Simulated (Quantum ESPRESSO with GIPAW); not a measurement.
## K2LiScF6: NMR parameters from first principles

Aim: the magnetic shielding of every site in K2LiScF6.

Program: Quantum ESPRESSO with GIPAW 8.0dev (patched build). Level of theory: DFT, PBEsol, plane-wave PAW (pslibrary 1.0.0 recipes), scalar-relativistic, GIPAW; a patched development version of the program. Results are calculated unless marked as measured.

## Step 1: The structure

Symmetry: Fm-3m, No. 225, cubic system. Conventional cell: a = 8.290 Å, b = 8.290 Å, c = 8.290 Å, α = 90.00°, β = 90.00°, γ = 90.00°. Sc has 6 F at 2.02 Å nearest. K has 12 F at 2.93 Å nearest. Nearest to F lie 1 Sc at 2.02 Å and 1 Li at 2.12 Å and 4 K at 2.93 Å. Nearest to Li lie 6 F at 2.12 Å. Farther neighbours and most contacts between anions are not listed.

Structure file:

```cif
data_structure
_symmetry_space_group_name_H-M 'Fm-3m'
_symmetry_Int_Tables_number 225
_cell_length_a 8.2896
_cell_length_b 8.2896
_cell_length_c 8.2896
_cell_angle_alpha 90.000
_cell_angle_beta 90.000
_cell_angle_gamma 90.000
_cell_volume 569.64
loop_
_atom_site_label
_atom_site_type_symbol
_atom_site_symmetry_multiplicity
_atom_site_Wyckoff_symbol
_atom_site_fract_x
_atom_site_fract_y
_atom_site_fract_z
_atom_site_occupancy
Sc1 Sc 4 a 0.00000 0.00000 0.00000 1
K1 K 8 c 0.25000 0.25000 0.75000 1
F1 F 24 e 0.24382 0.00000 0.00000 1
Li1 Li 4 b 0.50000 0.00000 0.00000 1
```

The cell is a computed entry of the Materials Project; it need not be the form that is stable at ambient conditions.

This structure had its atoms relaxed beforehand (DFT, PBEsol, plane-wave PAW (pslibrary 1.0.0 recipes), Quantum ESPRESSO with GIPAW), starting from the database entry, since shieldings follow bond lengths closely.

## Step 2: Ground state

GIPAW is a response on top of the ground state, so the wavefunctions come first. Their errors pass straight into the induced current, hence the tight threshold. No empty states are asked for: the response is solved without them. The mesh has a spacing of 0.44 Å⁻¹ at most. The PAW files were made with ld1.x from the pslibrary 1.0.0 recipes, with GIPAW reconstruction switched on (the recipe of F slightly mended, as the packaged one fails to give a sound file).

The input, scf.in:

```
&control
  calculation = 'scf'
  prefix = 'x'
  outdir = './tmp/'
  pseudo_dir = './'
/
&system
  ibrav = 0
  nat = 10
  ntyp = 4
  ecutwfc = 60
  ecutrho = 410
  nbnd = 37
/
&electrons
  conv_thr = 1.0d-10
  mixing_beta = 0.7
  electron_maxstep = 100
/
ATOMIC_SPECIES
  Sc 44.956 Sc.pbesol-spn-kjpaw_psl.1.0.0-gipaw.UPF
  K 39.098 K.pbesol-spn-kjpaw_psl.1.0.0-gipaw.UPF
  F 18.998 F.pbesol-n-kjpaw_psl.1.0.0-gipaw.UPF
  Li 6.940 Li.pbesol-sl-kjpaw_psl.1.0.0-gipaw.UPF
CELL_PARAMETERS angstrom
  0.00000000 4.14480400 4.14480400
  4.14480400 0.00000000 4.14480400
  4.14480400 4.14480400 0.00000000
ATOMIC_POSITIONS crystal
  Sc 0.00000000 -0.00000000 0.00000000
  K 0.75000000 0.75000000 0.75000000
  K 0.25000000 0.25000000 0.25000000
  F 0.75618428 0.24381572 0.24381572
  F 0.75618428 0.24381572 0.75618428
  F 0.24381572 0.75618428 0.24381572
  F 0.75618428 0.75618428 0.24381572
  F 0.24381572 0.75618428 0.75618428
  F 0.24381572 0.24381572 0.75618428
  Li 0.50000000 0.50000000 0.50000000
K_POINTS automatic
  3 3 3 0 0 0
```

Run with:

```
$ mpirun -np 4 pw.x -nk 4 -in scf.in > scf.out
```

The log of the run:

```text
using ibrav=0 with symmetry is DISCOURAGED, use correct ibrav instead

     bravais-lattice index     =            0
     lattice parameter (alat)  =      11.0769  a.u.
     unit-cell volume          =     961.0336 (a.u.)^3
     number of atoms/cell      =           10
     number of atomic types    =            4
     number of electrons       =        74.00
     number of Kohn-Sham states=           37
     kinetic-energy cutoff     =      60.0000  Ry
     charge density cutoff     =     410.0000  Ry
     scf convergence threshold =      1.0E-10
     mixing beta               =       0.7000
     number of iterations used =            8  plain     mixing
     Exchange-correlation= SLA-PW-PSX-PSC
                           (   1   4  10   8   0   0   0)
[...]
Sc               11.00    44.95600     Sc( 1.00)
     K                 9.00    39.09800     K ( 1.00)
     F                 7.00    18.99800     F ( 1.00)
     Li                3.00     6.94000     Li( 1.00)

     48 Sym. Ops., with inversion, found
[...]
number of k points=     4
[...]
Dense  grid:   134963 G-vectors     FFT dimensions: (  72,  72,  72)

     Smooth grid:    60375 G-vectors     FFT dimensions: (  60,  60,  60)

     Check: negative core charge=   -0.000004

     Initial potential from superposition of free atoms

     starting charge      73.9557, renormalised to      74.0000
     Starting wfcs are   55 randomized atomic wfcs

     Self-consistent Calculation

     iteration #  1     ecut=    60.00 Ry     beta= 0.70
     Davidson diagonalization with overlap
     ethr =  1.00E-02,  avg # of iterations =  1.0

     total energy              =    -746.28997188 Ry
     estimated scf accuracy    <       1.19477591 Ry

     iteration #  2     ecut=    60.00 Ry     beta= 0.70
     Davidson diagonalization with overlap
     ethr =  1.61E-03,  avg # of iterations =  5.0

     total energy              =    -746.55576465 Ry
     estimated scf accuracy    <       1.86242977 Ry

     iteration #  3     ecut=    60.00 Ry     beta= 0.70
     Davidson diagonalization with overlap
     ethr =  1.61E-03,  avg # of iterations =  5.8

     total energy              =    -746.89242055 Ry
     estimated scf accuracy    <       0.00788638 Ry

[...]
total energy              =    -746.91598242 Ry
[...]
iteration # 12     ecut=    60.00 Ry     beta= 0.70
     Davidson diagonalization with overlap
     ethr =  5.86E-13,  avg # of iterations =  5.0

     total energy              =    -746.91598242 Ry
     estimated scf accuracy    <          1.8E-10 Ry

     iteration # 13     ecut=    60.00 Ry     beta= 0.70
     Davidson diagonalization with overlap
     ethr =  2.37E-13,  avg # of iterations =  2.0

     End of self-consistent calculation
     [one-electron energies left out]

!    total energy              =    -746.91598242 Ry
     total all-electron energy =     -5143.558439 Ry
     estimated scf accuracy    <          3.5E-11 Ry

     The total energy is the sum of the following terms:
     one-electron contribution =    -232.11172217 Ry
     hartree contribution      =     152.96116719 Ry
     xc contribution           =    -100.12230028 Ry
     ewald contribution        =    -337.03798165 Ry
     one-center paw contrib.   =    -230.60514552 Ry

     convergence has been achieved in  13 iterations
[...]
JOB DONE.
```

Wall time 24 s (4 MPI ranks of Arm Neoverse V2, shared host); peak memory 0.99 GiB; 97 s of CPU time.

It converged in 13 cycles to an estimated accuracy of 4e-11 Ry, on 4 irreducible k-points.

## Step 3: GIPAW: job nmr

The job finds the current that a weak uniform field induces (applied as a long wave, q_gipaw) and the field that this current makes at each nucleus. On atoms with p or d valence electrons much of the paramagnetic part arises close to the nucleus, where the PAW partial waves rebuild the true states. pawproj makes the reconstruction use the PAW data sets' own projectors.

The input, nmr.in:

```
&inputgipaw
  job = 'nmr'
  prefix = 'x'
  tmp_dir = './tmp/'
  restart_mode = 'from_scratch'
  verbosity = 'low'
  q_gipaw = 0.01
  spline_ps = .true.
  conv_threshold = 1.0d-11
  use_nmr_macroscopic_shape = .false.
  pawproj(1) = .true.
  pawproj(2) = .true.
  pawproj(3) = .true.
  pawproj(4) = .true.
/
```

Run with:

```
$ mpirun -np 4 gipaw.x -in nmr.in > nmr.out
```

The log of the run:

```text
[banner, memory and clock lines left out]
[a note of our patched build left out]

     Parallelizing q-star over 1 images

     IMPORTANT: XC functional enforced from input :
     Exchange-correlation= PBESOL
                           (   1   4  10   8   0   0   0)
     Any further DFT definition will be discarded
     Please, verify this is what you really want

     Check: negative core charge=   -0.000004
[...]
projs nearly linearly dependent: l=0  n1,n2= 1, 2  s=  0.99583929
[...]
alpha_pv=     91.1569 eV

     spline_ps is .false., expect some extrapolation errors

     q-space interpolation up to    72.00 Rydberg

     GIPAW job: nmr
     NMR macroscopic correction: no
[...]
Computing the magnetic susceptibility     isolve=0    ethr=  0.1000E-10
     Starting from scratch
     k-point #    1 of     4      pool #  1    cpu time:       1.6
[...]
End of magnetic susceptibility calculation

     f-sum rule (1st term):
           -66.7721         -0.0000         -0.0000
            -0.0000        -66.7721         -0.0000
            -0.0000         -0.0000        -66.7721

     f-sum rule (2nd term):
            -2.7029         -0.0000         -0.0000
            -0.0000         -2.7029         -0.0000
            -0.0000         -0.0000         -2.7029

     f-sum rule (should be   -69.4557):
           -69.4751         -0.0000         -0.0000
            -0.0000        -69.4751         -0.0000
            -0.0000         -0.0000        -69.4751

[... susceptibilities left out ...]
     Contributions to the NMR chemical shifts: -------------------------------

     Macroscopic shape contribution in ppm:                    0.00
             0.0000          0.0000          0.0000
             0.0000          0.0000          0.0000
             0.0000          0.0000          0.0000

     Core contribution in ppm:

     Atom  1  Sc  pos: (  0.000000  0.000000  0.000000)  core sigma:        1336.06
     Atom  2  K   pos: (  1.060660  1.060660  1.060660)  core sigma:        1192.38
     Atom  3  K   pos: (  0.353553  0.353553  0.353553)  core sigma:        1192.38
     Atom  4  F   pos: (  0.344807  0.707107  0.707107)  core sigma:         305.83
     Atom  5  F   pos: (  0.707107  1.069406  0.707107)  core sigma:         305.83
     Atom  6  F   pos: (  0.707107  0.344807  0.707107)  core sigma:         305.83
     Atom  7  F   pos: (  0.707107  0.707107  1.069406)  core sigma:         305.83
     Atom  8  F   pos: (  1.069406  0.707107  0.707107)  core sigma:         305.83
     Atom  9  F   pos: (  0.707107  0.707107  0.344807)  core sigma:         305.83
     Atom 10  Li  pos: (  0.707107  0.707107  0.707107)  core sigma:           0.00

     Bare contribution in ppm:

     Atom  1  Sc  pos: (  0.000000  0.000000  0.000000)  bare sigma:           2.51
[...]
Atom  2  K   pos: (  1.060660  1.060660  1.060660)  bare sigma:         123.56
[...]
Atom  3  K   pos: (  0.353553  0.353553  0.353553)  bare sigma:         123.56
[...]
Atom  4  F   pos: (  0.344807  0.707107  0.707107)  bare sigma:          68.27
[...]
Atom  5  F   pos: (  0.707107  1.069406  0.707107)  bare sigma:          68.27
[...]
Atom  6  F   pos: (  0.707107  0.344807  0.707107)  bare sigma:          68.27
[...]
Atom  7  F   pos: (  0.707107  0.707107  1.069406)  bare sigma:          68.27
[...]
Atom  8  F   pos: (  1.069406  0.707107  0.707107)  bare sigma:          68.27
[...]
Atom  9  F   pos: (  0.707107  0.707107  0.344807)  bare sigma:          68.27
[...]
Atom 10  Li  pos: (  0.707107  0.707107  0.707107)  bare sigma:          13.65
[...]
Diamagnetic contribution in ppm:

     Atom  1  Sc  pos: (  0.000000  0.000000  0.000000)  dia sigma:          -9.50
[...]
Atom  2  K   pos: (  1.060660  1.060660  1.060660)  dia sigma:          -3.51
[...]
Atom  3  K   pos: (  0.353553  0.353553  0.353553)  dia sigma:          -3.51
[...]
Atom  4  F   pos: (  0.344807  0.707107  0.707107)  dia sigma:          43.06
[...]
Atom  5  F   pos: (  0.707107  1.069406  0.707107)  dia sigma:          43.06
[...]
Atom  6  F   pos: (  0.707107  0.344807  0.707107)  dia sigma:          43.06
[...]
Atom  7  F   pos: (  0.707107  0.707107  1.069406)  dia sigma:          43.06
[...]
Atom  8  F   pos: (  1.069406  0.707107  0.707107)  dia sigma:          43.06
[...]
Atom  9  F   pos: (  0.707107  0.707107  0.344807)  dia sigma:          43.06
[...]
Atom 10  Li  pos: (  0.707107  0.707107  0.707107)  dia sigma:          71.00
[...]
Paramagnetic contribution in ppm:

     Atom  1  Sc  pos: (  0.000000  0.000000  0.000000)  para sigma:        -193.88
[...]
Atom  2  K   pos: (  1.060660  1.060660  1.060660)  para sigma:        -203.75
[...]
Atom  3  K   pos: (  0.353553  0.353553  0.353553)  para sigma:        -203.75
[...]
Atom  4  F   pos: (  0.344807  0.707107  0.707107)  para sigma:          79.94
[...]
Atom  5  F   pos: (  0.707107  1.069406  0.707107)  para sigma:          79.94
[...]
Atom  6  F   pos: (  0.707107  0.344807  0.707107)  para sigma:          79.94
[...]
Atom  7  F   pos: (  0.707107  0.707107  1.069406)  para sigma:          79.94
[...]
Atom  8  F   pos: (  1.069406  0.707107  0.707107)  para sigma:          79.94
[...]
Atom  9  F   pos: (  0.707107  0.707107  0.344807)  para sigma:          79.94
[...]
Atom 10  Li  pos: (  0.707107  0.707107  0.707107)  para sigma:          -1.12
[...]
Paramagnetic US occ-occ contribution in ppm:

     Atom  1  Sc  pos: (  0.000000  0.000000  0.000000)  para_oo sigma:          -6.99
[...]
Atom  2  K   pos: (  1.060660  1.060660  1.060660)  para_oo sigma:          -0.84
[...]
Atom  3  K   pos: (  0.353553  0.353553  0.353553)  para_oo sigma:          -0.84
[...]
Atom  4  F   pos: (  0.344807  0.707107  0.707107)  para_oo sigma:           2.42
[...]
Atom  5  F   pos: (  0.707107  1.069406  0.707107)  para_oo sigma:           2.42
[...]
Atom  6  F   pos: (  0.707107  0.344807  0.707107)  para_oo sigma:           2.42
[...]
Atom  7  F   pos: (  0.707107  0.707107  1.069406)  para_oo sigma:           2.42
[...]
Atom  8  F   pos: (  1.069406  0.707107  0.707107)  para_oo sigma:           2.42
[...]
Atom  9  F   pos: (  0.707107  0.707107  0.344807)  para_oo sigma:           2.42
[...]
Atom 10  Li  pos: (  0.707107  0.707107  0.707107)  para_oo sigma:          -0.01
[...]
Paramagnetic US L_R Q_R contribution in ppm:

     Atom  1  Sc  pos: (  0.000000  0.000000  0.000000)  para_lq sigma:        -389.11
[...]
Atom  2  K   pos: (  1.060660  1.060660  1.060660)  para_lq sigma:         103.25
[...]
Atom  3  K   pos: (  0.353553  0.353553  0.353553)  para_lq sigma:         103.25
[...]
Atom  4  F   pos: (  0.344807  0.707107  0.707107)  para_lq sigma:        -320.97
[...]
Atom  5  F   pos: (  0.707107  1.069406  0.707107)  para_lq sigma:        -320.97
[...]
Atom  6  F   pos: (  0.707107  0.344807  0.707107)  para_lq sigma:        -320.97
[...]
Atom  7  F   pos: (  0.707107  0.707107  1.069406)  para_lq sigma:        -320.97
[...]
Atom  8  F   pos: (  1.069406  0.707107  0.707107)  para_lq sigma:        -320.97
[...]
Atom  9  F   pos: (  0.707107  0.707107  0.344807)  para_lq sigma:        -320.97
[...]
Atom 10  Li  pos: (  0.707107  0.707107  0.707107)  para_lq sigma:          -0.15
[...]
Total NMR chemical shifts in ppm: ---------------------------------------
     (adopting the Simpson convention for anisotropy and asymmetry)-----------

     Atom  1  Sc  pos: (  0.000000  0.000000  0.000000)  Total sigma:         739.09
           739.0899          0.0000          0.0000
             0.0000        739.0899          0.0000
             0.0000         -0.0000        739.0899

     Sc      1    anisotropy:     -0.00    eta:    0.0000
[...]
Atom  2  K   pos: (  1.060660  1.060660  1.060660)  Total sigma:        1211.10
          1211.0988          0.0000          0.0000
             0.0000       1211.0988          0.0000
             0.0000          0.0000       1211.0988

     K       2    anisotropy:      0.00    eta:    0.0000
[...]
Atom  3  K   pos: (  0.353553  0.353553  0.353553)  Total sigma:        1211.10
[... its tensor is left out ...]
     Atom  4  F   pos: (  0.344807  0.707107  0.707107)  Total sigma:         178.55
           330.8872         -0.0000         -0.0000
            -0.0000        102.3778         -0.0000
            -0.0000          0.0000        102.3778

     F       4    anisotropy:    228.51    eta:    0.0000
[...]
Atom  5  F   pos: (  0.707107  1.069406  0.707107)  Total sigma:         178.55
[... its tensor is left out ...]
     Atom  6  F   pos: (  0.707107  0.344807  0.707107)  Total sigma:         178.55
[... its tensor is left out ...]
     Atom  7  F   pos: (  0.707107  0.707107  1.069406)  Total sigma:         178.55
[... its tensor is left out ...]
     Atom  8  F   pos: (  1.069406  0.707107  0.707107)  Total sigma:         178.55
[... its tensor is left out ...]
     Atom  9  F   pos: (  0.707107  0.707107  0.344807)  Total sigma:         178.55
[... its tensor is left out ...]
     Atom 10  Li  pos: (  0.707107  0.707107  0.707107)  Total sigma:          83.37
            83.3748          0.0000          0.0000
             0.0000         83.3748          0.0000
             0.0000          0.0000         83.3748

     Li     10    anisotropy:      0.00    eta:    0.0000
[...]
```

Run time: 3.7 min. Hardware: 4 MPI ranks; peak memory 0.71 GiB.

The f-sum rule is met to 0.019 of 69.5 (0.03 %). Converged shieldings require that this miss be small, but a small miss does not prove them.

From the symmetric part of each tensor, with principal values σ11 ≤ σ22 ≤ σ33: σ_iso is their mean, the span is σ33 − σ11 and the skew 3(σ_iso − σ22)/span. (gipaw.x prints an anisotropy in another convention.)

```tsv
site	atom no.	atoms in cell	σ_iso (ppm)	span (ppm)	skew
Sc	1	1	739	0	-
K	2	2	1211.1	0.0	-
F	4	6	178.5	228.5	1.00
Li	10	1	83.37	0.00	-
```

The macroscopic shape term is switched off. For a spherical sample the valence susceptibility of this run would add about 7 ppm to every site, a rough estimate, since the susceptibility converges slowly and lacks part of the PAW terms. Differences within the crystal don't depend on it, but shieldings of different compounds can't be compared to better than a few ppm without it.

Sc, K and Li sit on cubic site symmetry, where the tensor must be isotropic. An axis of order three or more runs through F, so two principal values coincide and the skew is ±1. In this run the largest span is that of F (site symmetry 4mm), with principal values 102.4, 102.4 and 330.9 ppm.

[end of part 1 of 2]

[Banner, clock, file and message-heading lines were taken out of the pw.x and gipaw.x logs.]

[Logs are printed without paths, hosts, clocks, repeated set-up lines and the standing remarks that a program may print on its own settings, such as how far it seeks lower states.]

[Hosts, paths, dates, database ids (printed as entryN), source tags and the programs' standing remarks are cut or masked in the printed files.]

[Where no reference line passes its bar on scatter, no shift is given, so a measured shift of this compound may stand uncompared.]
